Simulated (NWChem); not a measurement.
```tsv
	SMILES	formula	geometry optimised at
A	[Mg]([SH])[NH2]	MgNH3S	PBE-D3(BJ)/def2-SVP
B	C1=CSC=CO1	C4H4OS	PBE0/def2-SVP
C	C[O][Cd][Cl]	CH3CdClO	PBE-D3(BJ)/def2-SVP
D	CS[Se]F	CH3FSSe	B3LYP/6-31G* (spherical d)
```

Rank by dipole moment, lowest first, as NWChem gives it at Hartree-Fock/def2-SVP; def2 core potentials past Kr. Flexible species stand in one conformer each, which need not be the lowest.

B (0.98 D), C (1.65 D), A (2.12 D), D (3.20 D)
